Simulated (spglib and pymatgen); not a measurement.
**Dy₅SbAu₂ structure problem**

```cif
data_Au8Dy20Sb4
_chemical_formula_sum 'Dy20 Sb4 Au8'
_space_group_name_H-M_alt 'I4/mcm'
_space_group_IT_number 140
_space_group_name_Hall '-I 4 2c'
_cell_length_a 8.04474
_cell_length_b 8.04474
_cell_length_c 12.95926
_cell_angle_alpha 90.000
_cell_angle_beta 90.000
_cell_angle_gamma 90.000
loop_
_atom_site_label
_atom_site_type_symbol
_atom_site_symmetry_multiplicity
_atom_site_Wyckoff_symbol
_atom_site_fract_x
_atom_site_fract_y
_atom_site_fract_z
_atom_site_occupancy
Dy1 Dy 4 c 0.00000 0.00000 0.00000 1
Dy2 Dy 16 l 0.34428 0.15572 0.14180 1
Sb1 Sb 4 a 0.00000 0.00000 0.25000 1
Au1 Au 8 h 0.13709 0.36291 0.00000 1
```

Q: Compute the powder pattern for Fe Kα radiation (λ = 1.93735 Å).

A: Simulated powder pattern, Fe Kα, λ = 1.93735 Å (kinematic, ideal powder, no thermal factors, no anomalous dispersion; the 30 strongest lines at most, above 1 %, up to 2θ = 90°):

```csv
2θ (°),d (Å),I/Imax (%),hkl
17.20,6.480,16,(002)
19.61,5.688,1.9,(110)
26.19,4.275,2.1,(112)
39.82,2.844,7.3,(220)
40.25,2.815,8.6,(114)
41.02,2.764,100,(213)
44.76,2.544,53,(310)
45.15,2.523,14,(204)
48.29,2.368,4.1,(312)
53.29,2.160,7.5,(006)
53.90,2.137,1.8,(224)
54.85,2.103,15,(215)
57.34,2.019,2.2,(116)
57.59,2.011,5.6,(400)
57.91,2.001,2.2,(314)
58.50,1.982,6.8,(323)
60.57,1.921,1.8,(402)
61.44,1.896,5.8,(330)
65.16,1.799,6.6,(420)
66.02,1.778,8.7,(413)
69.07,1.709,2.2,(404)
69.90,1.691,2.4,(325)
72.08,1.646,8.5,(316)
72.59,1.636,5.8,(334)
73.45,1.620,5.6,(008)
82.31,1.472,5.2,(406)
85.65,1.425,4.8,(336)
85.87,1.422,6.0,(440)
86.14,1.418,4.9,(514)
86.65,1.412,20,(523)
```

Coordinates from mp-1181498 of the Materials Project (computed, not measured). Worked out with spglib and pymatgen to 0.01 Å.
